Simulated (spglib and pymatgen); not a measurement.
**Ba$_{2}$LaTaO$_{6}$ structure problem**

Space group R-3, hexagonal axes (No. 148); a = b = 6.2004 Å, c = 14.9501 Å, α = β = 90.00°, γ = 120.00°

| atom | site | symmetry | x | y | z |
|---|---|---|---|---|---|
| Ba | 6c | 3. | 0.0000 | 0.0000 | 0.2523 |
| La | 3a | -3. | 0.0000 | 0.0000 | 0.0000 |
| Ta | 3b | -3. | 0.0000 | 0.0000 | 0.5000 |
| O | 18f | 1 | 0.1255 | 0.3657 | 0.0889 |

Which reflections appear in the electron diffraction pattern down [101]?

one of each Friedel pair, out to 0.79 1/Å (kinematic intensities, thin crystal, no double diffraction; above 0.5 % of the strongest):

```csv
hkl,g (1/Å),d (Å),I (%)
2 -2 -2,0.396,2.527,11
1 2 -1,0.497,2.011,4.8
030,0.559,1.790,100
3 0 -3,0.594,1.685,0.5
3 -3 -3,0.594,1.685,1.1
1 -4 -1,0.675,1.482,5.8
4 -1 -4,0.723,1.383,49
4 -4 -4,0.792,1.263,59
```

Structure: Materials Project mp-13056, relaxed with DFT. (spglib and pymatgen; tolerance 0.01 Å.)
